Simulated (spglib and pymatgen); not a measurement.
Space group I4mm (No. 107); a = 4.215 Å, b = 4.215 Å, c = 10.607 Å, α = 90.00°, β = 90.00°, γ = 90.00°

| atom | site | symmetry | x | y | z |
|---|---|---|---|---|---|
| Nd | 2a | 4mm | 0.0000 | 0.0000 | 0.0003 |
| Al | 2a | 4mm | 0.0000 | 0.0000 | 0.4085 |
| Al | 4b | 2mm. | 0.0000 | 0.5000 | 0.2498 |
| Cu | 2a | 4mm | 0.0000 | 0.0000 | 0.6331 |

Q: List all atoms of the conventional cell.

A: 10 atoms, in fractional coordinates:

```json
[
 {"atom": "Nd", "x": "0.0000", "y": "0.0000", "z": "0.0003"},
 {"atom": "Nd", "x": "0.5000", "y": "0.5000", "z": "0.5003"},
 {"atom": "Al", "x": "0.0000", "y": "0.0000", "z": "0.4085"},
 {"atom": "Al", "x": "0.5000", "y": "0.5000", "z": "0.9085"},
 {"atom": "Al", "x": "0.0000", "y": "0.5000", "z": "0.2498"},
 {"atom": "Al", "x": "0.0000", "y": "0.5000", "z": "0.7498"},
 {"atom": "Al", "x": "0.5000", "y": "0.0000", "z": "0.2498"},
 {"atom": "Al", "x": "0.5000", "y": "0.0000", "z": "0.7498"},
 {"atom": "Cu", "x": "0.0000", "y": "0.0000", "z": "0.6331"},
 {"atom": "Cu", "x": "0.5000", "y": "0.5000", "z": "0.1331"}
]
```

The structure is the DFT-relaxed one (GGA, GGA+U or r2SCAN) of Materials Project entry mp-1069375. Worked out with spglib and pymatgen to 0.01 Å.
